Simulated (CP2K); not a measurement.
Checking a run of CP2K on SnTe (P3_221, 6 atoms in the cell). The aim is a self-consistent single point with DFT LDA (Pade form), GPW, DZVP-MOLOPT-SR-GTH basis, GTH-PADE potentials (GTH_POTENTIALS).

Cell that was meant: a = 4.9259 Å, b = 4.9259 Å, c = 11.2849 Å, α = 90.00°, β = 90.00°, γ = 120.00°.

Part of the input:

```
      REL_CUTOFF 60
      NGRIDS 4
    &END MGRID
    &POISSON
      PERIODIC NONE
      POISSON_SOLVER MT
    &END POISSON
    &SCF
      SCF_GUESS ATOMIC
      EPS_SCF 1E-7
```

The program printed (abridged):

```
 GLOBAL| Method name                                                        CP2K
   [... lines left out ...]
 *** sections &CELL and &POISSON do not match                             ***

 Extrapolation method: initial_guess

 Number of electrons:                                                         30
 Number of occupied orbitals:                                                 15
 Number of molecular orbitals:                                                21

 Number of orbital functions:                                                 78
 Number of independent orbital functions:                                     78
 SCF WAVEFUNCTION OPTIMIZATION

  Step     Update method      Time    Convergence         Total energy    Change
     1 NoMix/Diag. 0.30E+00      -     0.87221136       -33.0857604668 -3.31E+01
     2 Broy./Diag. 0.30E+00      -     0.44129779       -31.8228773802  1.26E+00
     3 Broy./Diag. 0.30E+00      -     0.31721345       -33.0986941865 -1.28E+00
     4 Broy./Diag. 0.30E+00      -     0.10376690       -33.7387022761 -6.40E-01
     5 Broy./Diag. 0.30E+00      -     0.03148111       -33.8515562873 -1.13E-01
     6 Broy./Diag. 0.30E+00      -     0.00891691       -33.8260321660  2.55E-02
   [... 8 lines left out ...]
    15 Broy./Diag. 0.30E+00      -     0.00000161       -33.7917596780 -4.66E-06
    16 Broy./Diag. 0.30E+00      -     0.00000020       -33.7917584466  1.23E-06
    17 Broy./Diag. 0.30E+00      -     0.00000010       -33.7917583562  9.04E-08
    18 Broy./Diag. 0.30E+00      -     0.00000003       -33.7917581801  1.76E-07
  *** SCF run converged in    18 steps ***

  Overlap energy of the core charge distribution:               0.00000000508568
  Self energy of the core charge distribution:                -75.36583527837367
  Core Hamiltonian energy:                                     16.13426752368256
  Hartree energy:                                              33.94157837967138
  Exchange-correlation energy:                                 -8.50165606209957
  Smearing free energy correction:                             -0.00011274793770
  Fermi energy:                                                 0.08853649746809

  Total energy:                                               -33.79175818012463

 ENERGY| Total FORCE_EVAL ( QS ) energy [hartree]            -33.791758022744858

   [... lines left out ...]
 STRESS|                        x                   y                   z
 STRESS|      x       -1.77750855173E+06  -5.01296556522E+05  -1.49181933307E+04
 STRESS|      y       -5.01296556522E+05  -2.35635595484E+06   8.61301999678E+03
 STRESS|      z       -1.49181933307E+04   8.61301999678E+03  -1.84072326170E+06
 STRESS| 1/3 Trace                                            -1.99152925609E+06
```

### Question
Is this run sound? If not, what is wrong?

### Answer
The run is not sound. The fault is a Poisson solver that does not fit the cell's periodicity. The periodicity of the electrostatics has to match that of the cell. To fix it, match the two. The run converged in 18 iterations without an error; against the sound input the free energy goes up by 6.82 eV/atom, the pressure goes from -0.91 to -199.2 GPa and the largest force goes from 1.853 to 7.394 eV/Å. The full log also holds: “WARNING in pw_env_methods.F:755 :: The selected periodicities in the  sections &CELL and &POISSON do not match”.

An input that runs soundly differs in these lines (not the only fix; some lines may just follow from the change or write a value another way):
```diff
-    &POISSON
-      PERIODIC NONE
-      POISSON_SOLVER MT
-    &END POISSON
```

With that input, the run converged in 14 iterations: free energy E − TS -960.4662 eV; Fermi level (on the code's own zero) 2.33 eV; pressure -0.91 GPa; largest force (vector length) 1.853 eV/Å (DFT LDA (Pade form), GPW, DZVP-MOLOPT-SR-GTH basis, GTH-PADE potentials (GTH_POTENTIALS)).

On the sound input: the starting cell was generated: these elements placed on a structure prototype, without a prior relaxation; it need not be a known phase or ordering of this composition. Its lattice was rescaled by a random factor within 2.5 % of one. Values carry the incompleteness of an atom-centred basis. Forces in this geometry exceed 1 eV/Å. The run gives no clean gap (levels at the Fermi energy touch, overlap or are partly filled at this smearing), which alone does not show that the compound is a metal.
